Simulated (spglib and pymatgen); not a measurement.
## Lu(Al₅Os)₂: a form to analyse

Space group Cmcm (No. 63); a = 9.0296 Å, b = 10.1606 Å, c = 9.0489 Å, α = β = γ = 90.00°

| atom | site | symmetry | x | y | z |
|---|---|---|---|---|---|
| Lu | 4c | m2m | 0.0000 | 0.1312 | 0.7500 |
| Al | 8g | ..m | 0.1512 | 0.3679 | 0.2500 |
| Al | 8f | m.. | 0.0000 | 0.6239 | 0.0467 |
| Al | 8g | ..m | 0.2807 | 0.1343 | 0.2500 |
| Al | 8f | m.. | 0.0000 | 0.1546 | 0.1006 |
| Al | 8e | 2.. | 0.2241 | 0.0000 | 0.0000 |
| Os | 8d | -1 | 0.2500 | 0.2500 | 0.0000 |

### Question
List the spots of the zero-order Laue zone for the beam along [211].

### Answer
one of each Friedel pair, out to 0.67 1/Å (kinematic intensities, thin crystal, no double diffraction; above 0.5 % of the strongest):

```csv
hkl,g (1/Å),d (Å),I (%)
1 -1 -1,0.185,5.410,1.1
0 2 -2,0.296,3.379,14
1 -3 1,0.334,2.993,2.2
1 1 -3,0.363,2.754,4.0
2 -2 -2,0.370,2.705,15
2 -4 0,0.452,2.214,100
2 0 -4,0.494,2.023,41
3 -3 -3,0.555,1.803,1.4
0 4 -4,0.592,1.689,2.0
1 -5 3,0.604,1.657,2.8
3 -5 -1,0.604,1.656,2.3
1 3 -5,0.636,1.572,2.6
3 -1 -5,0.652,1.533,5.4
2 -6 2,0.668,1.496,9.1
```

Coordinates from mp-1192563 of the Materials Project (computed, not measured). By spglib and pymatgen, symprec 0.01 Å.
